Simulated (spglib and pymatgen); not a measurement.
Space group P-1 (No. 2); a = 6.5808 Å, b = 6.6797 Å, c = 6.9394 Å, α = 89.27°, β = 87.99°, γ = 78.77°

```tsv
atom	site	symmetry	x	y	z
Na	2i	1	0.2314	0.1962	0.5346
Ho	2i	1	0.7894	0.3002	0.0542
Cl	2i	1	0.6100	0.2073	0.3670
Cl	2i	1	0.0982	0.0018	0.2060
Cl	2i	1	0.0474	0.5022	0.2439
Cl	2i	1	0.5659	0.6876	0.1198
```

Q: List all atoms of the conventional cell.

A: 12 atoms, in fractional coordinates:

```tsv
atom	x	y	z
Na	0.2314	0.1962	0.5346
Na	0.7686	0.8038	0.4654
Ho	0.2106	0.6998	0.9458
Ho	0.7894	0.3002	0.0542
Cl	0.3900	0.7927	0.6330
Cl	0.6100	0.2073	0.3670
Cl	0.0982	0.0018	0.2060
Cl	0.9018	0.9982	0.7940
Cl	0.0474	0.5022	0.2439
Cl	0.9526	0.4978	0.7561
Cl	0.4341	0.3124	0.8802
Cl	0.5659	0.6876	0.1198
```

The structure is the DFT-relaxed one (GGA, GGA+U or r2SCAN) of Materials Project entry mp-1209968. Analysis: spglib and pymatgen, 0.01 Å.
